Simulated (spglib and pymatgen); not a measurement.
**Y$_{2}$(Al$_{3}$Pd)$_{3}$: a form to analyse**

Space group Cmcm (No. 63); a = 13.152 Å, b = 7.676 Å, c = 9.392 Å, α = β = γ = 90.00°

| atom | site | symmetry | x | y | z |
|---|---|---|---|---|---|
| Y | 8g | ..m | 0.3392 | 0.1684 | 0.2500 |
| Al | 4c | m2m | 0.0000 | 0.3684 | 0.2500 |
| Al | 16h | 1 | 0.1670 | 0.3317 | 0.0752 |
| Al | 8f | m.. | 0.0000 | 0.1666 | 0.5513 |
| Al | 8g | ..m | 0.1034 | 0.0574 | 0.2500 |
| Pd | 8e | 2.. | 0.1723 | 0.0000 | 0.0000 |
| Pd | 4b | 2/m.. | 0.0000 | 0.5000 | 0.0000 |

Problem. List the spots of the zero-order Laue zone for the beam along [010].

Solution. one of each Friedel pair, out to 0.64 1/Å (kinematic intensities, thin crystal, no double diffraction; above 0.5 % of the strongest):

| hkl | g (1/Å) | d (Å) | I (%) |
|---|---|---|---|
| 002 | 0.213 | 4.696 | 4.5 |
| 400 | 0.304 | 3.288 | 6.5 |
| 402 | 0.371 | 2.693 | 11 |
| 4 0 -2 | 0.371 | 2.693 | 11 |
| 004 | 0.426 | 2.348 | 76 |
| 600 | 0.456 | 2.192 | 100 |
| 602 | 0.503 | 1.986 | 15 |
| 6 0 -2 | 0.503 | 1.986 | 15 |
| 404 | 0.523 | 1.911 | 0.8 |
| 4 0 -4 | 0.523 | 1.911 | 0.8 |
| 604 | 0.624 | 1.602 | 22 |
| 6 0 -4 | 0.624 | 1.602 | 22 |
| 006 | 0.639 | 1.565 | 2.0 |

The structure is the DFT-relaxed one (GGA, GGA+U or r2SCAN) of Materials Project entry mp-1207714. (spglib and pymatgen; tolerance 0.01 Å.)
